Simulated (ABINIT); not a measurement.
# Worked example: self-consistent single point of SnPt (P1, 4 atoms in the cell) in ABINIT

Method of the run: LDA (PW92), norm-conserving pseudopotentials (PseudoDojo nc-sr-04 LDA standard) (plane waves; ABINIT).

Input as run:

```
# SnPt, PseudoDojo nc-sr-04 LDA standard
pp_dirpath "./"
pseudos "Sn.upf, Pt.upf"
acell 4.1440700000 4.1440700909 5.4755800000 Angstrom
rprim
         1.0000000000    0.0000000000    0.0000000000
        -0.4999999890    0.8660254101    0.0000000000
         0.0000000000    0.0000000000    1.0000000000
natom 4
ntypat 2
znucl 50 78
typat 1 1 2 2
xred
         0.6568820000    0.3277610000    0.7441410000
         0.3328290000    0.6788220000    0.2513190000
         0.9953050000    0.9871680000    0.4970990000
         0.0149840000    0.0062500000    0.0074400000
ecut 42
occopt 3
tsmear 0.1 eV
nband 41
kptopt 1
ngkpt 5 5 4
nshiftk 1
shiftk 0 0 0
nstep 50
tolvrs 1.0e-12
prtwf 0
prtden 0
```

Output, abridged:

```
 Symmetries : space group P1 (#  1); Bravais aP (primitive triclinic)

 -outvars: echo values of preprocessed input variables --------
            acell      7.8311573755E+00  7.8311575473E+00  1.0347346619E+01 Bohr
             ecut      4.20000000E+01 Hartree
              ixc       -1012
         kptrlatt        5    0    0      0    5    0      0    0    4
          kptrlen      3.91557869E+01
            natom           4
            nband          41
            ngfft          48      48      64
             nkpt          51
            nstep          50
             nsym           1
           ntypat           2
           occopt           3
            rprim      1.0000000000E+00  0.0000000000E+00  0.0000000000E+00
                      -4.9999998900E-01  8.6602541010E-01  0.0000000000E+00
                       0.0000000000E+00  0.0000000000E+00  1.0000000000E+00
          spgroup           1
           tolvrs      1.00000000E-12
           tsmear      3.67493254E-03 Hartree
            typat      1  1  2  2
             xred      6.5688200000E-01  3.2776100000E-01  7.4414100000E-01
                       3.3282900000E-01  6.7882200000E-01  2.5131900000E-01
                       9.9530500000E-01  9.8716800000E-01  4.9709900000E-01
                       1.4984000000E-02  6.2500000000E-03  7.4400000000E-03
            znucl       50.00000   78.00000

== DATASET  1 ==================================================================

 Real(R)+Recip(G) space primitive vectors, cartesian coordinates (Bohr,Bohr^-1):
 R(1)=  7.8311574  0.0000000  0.0000000  G(1)=  0.1276950  0.0737248  0.0000000
 R(2)= -3.9155787  6.7819814  0.0000000  G(2)=  0.0000000  0.1474495  0.0000000
 R(3)=  0.0000000  0.0000000 10.3473466  G(3)=  0.0000000  0.0000000  0.0966431
 Unit cell volume ucvol=  5.4955548E+02 bohr^3
 Angles (23,13,12)=  9.00000000E+01  9.00000000E+01  1.19999999E+02 degrees

 getcut: wavevector=  0.0000  0.0000  0.0000  ngfft=  48  48  64
         ecut(hartree)=     42.000   => boxcut(ratio)=   2.10100

12 -1012 2 -1 1608                            pspcod,pspxc,lmax,lloc,mmax
     nproj     2     2     2     0

12 -1012 3 -1 1340                            pspcod,pspxc,lmax,lloc,mmax
     nproj     2     2     2     2

   7.55376145E+03                                ecore*ucvol(ha*bohr**3)

_setup2: Arith. and geom. avg. npw (full set) are    7143.310    7143.293

--- !BeginCycle
solver: {iscf: 7, nstep: 50, nline: 4, wfoptalg: 0, }
tolerances: {tolvrs: 1.00E-12, }
...

     iter   Etot(hartree)      deltaE(h)  residm     vres2
 ETOT  1  -418.26089137865    -4.183E+02 2.175E-01 3.236E+02
 ETOT  2  -418.47950174221    -2.186E-01 4.823E-02 9.711E+02
 ETOT  3  -418.61466008928    -1.352E-01 3.737E-03 1.444E+01
 ETOT  4  -418.61639213778    -1.732E-03 2.040E-03 6.308E-01
 ETOT  5  -418.61646802512    -7.589E-05 1.243E-03 6.886E-02
 ETOT  6  -418.61647381301    -5.788E-06 8.853E-04 1.140E-02
   [... 3 lines left out ...]
 ETOT 10  -418.61647492927    -2.848E-11 1.831E-04 1.838E-08
 ETOT 11  -418.61647492927     1.592E-12 1.926E-04 7.036E-10
 ETOT 12  -418.61647492926     4.718E-12 1.701E-04 4.381E-11
 ETOT 13  -418.61647492926    -1.080E-12 1.742E-04 3.210E-12
 ETOT 14  -418.61647492927    -4.320E-12 1.497E-04 7.965E-14

 At SCF step   14       vres2   =  7.96E-14 < tolvrs=  1.00E-12 =>converged.

 Cartesian components of stress tensor (hartree/bohr^3)
  sigma(1 1)=  1.07380567E-04  sigma(3 2)=  4.49398102E-06
  sigma(2 2)=  1.70475652E-04  sigma(3 1)= -1.48207028E-07
  sigma(3 3)=  1.82735508E-04  sigma(2 1)=  6.47372719E-06

 ----iterations are completed or convergence reached----

 reduced coordinates (array xred) for    4 atoms
       0.656882000000      0.327761000000      0.744141000000
       0.332829000000      0.678822000000      0.251319000000
       0.995305000000      0.987168000000      0.497099000000
       0.014984000000      0.006250000000      0.007440000000
 cartesian forces (eV/Angstrom) at end:
    1      0.33596123292973     0.09486329699500     0.22182172654494
    2      0.43879725968711    -0.43185943023984    -0.09631968738713
    3     -0.32102668108046     0.27026159601883     0.58123968425614
    4     -0.45373181153637     0.06673453722601    -0.70674172341395
 frms,max,avg= 3.8548086E-01 7.0674172E-01  -5.323E-08 -5.074E-08 -1.094E-07 e/A
 length scales=  7.831157375507  7.831157547284 10.347346618706 bohr
              =  4.144070000000  4.144070090900  5.475580000000 angstroms
 Fermi (or HOMO) energy (hartree) =   0.36724   Average Vxc (hartree)=  -0.45786
 Eigenvalues (hartree) for nkpt=  51  k points:
 kpt#   1, nband= 41, wtk=  0.01000, kpt=  0.0000  0.0000  0.0000 (reduced coord)
  -3.26558   -3.26324   -1.58516   -1.57698   -1.57596   -1.57420   -1.57412   -1.57311
  -0.42203   -0.42190   -0.42049   -0.42032   -0.41996   -0.41935   -0.41927   -0.41906
  -0.41871   -0.41832   -0.04751    0.12731    0.14512    0.16249    0.17353    0.17637
   0.21776    0.21913    0.25162    0.25179    0.29779    0.29888    0.40878    0.42695
   0.43589    0.50341    0.53632    0.55342    0.55928    0.56686    0.60878    0.61832
   0.69373
      occupation numbers for kpt#   1
   2.00000    2.00000    2.00000    2.00000    2.00000    2.00000    2.00000    2.00000
   2.00000    2.00000    2.00000    2.00000    2.00000    2.00000    2.00000    2.00000
   2.00000    2.00000    2.00000    2.00000    2.00000    2.00000    2.00000    2.00000
   2.00000    2.00000    2.00000    2.00000    2.00000    2.00000    0.00002    0.00000
   0.00000    0.00000    0.00000    0.00000    0.00000    0.00000    0.00000    0.00000
   0.00000
 prteigrs : prtvol=0 or 1, do not print more k-points.

--- !EnergyTerms
comment             : Components of total free energy in Hartree
kinetic             :  1.68518930885051E+02
hartree             :  8.69561015584706E+01
xc                  : -9.08404192786020E+01
Ewald energy        : -2.79537849671012E+02
psp_core            :  1.37452207836828E+01
local_psp           : -2.88527572033602E+02
non_local_psp       : -2.89293649860807E+01
internal            : -4.18614952742092E+02
'-kT*entropy'       : -1.52218717626283E-03
total_energy        : -4.18616474929269E+02
total_energy_eV     : -1.13911335894204E+04
band_energy         : -3.44364770825823E+01
...

-Cartesian components of stress tensor (GPa)         [Pressure= -4.5170E+00 GPa]
- sigma(1 1)=  3.15924482E+00  sigma(3 2)=  1.32217464E-01
- sigma(2 2)=  5.01556599E+00  sigma(3 1)= -4.36040056E-03
- sigma(3 3)=  5.37626336E+00  sigma(2 1)=  1.90463598E-01

 Calculation completed.
```

The run converged in 14 iterations.

The starting cell comes from a database of computed structures (which also holds hypothetical and non-ambient phases and stackings), without a prior relaxation at this level. Its atoms were displaced at random from the sites of space group no. 194. Spin polarisation is off. With a pressure of about -5 GPa the cell is away from its equilibrium volume at this level.

Cost on one core of a shared machine: roughly 10 min.
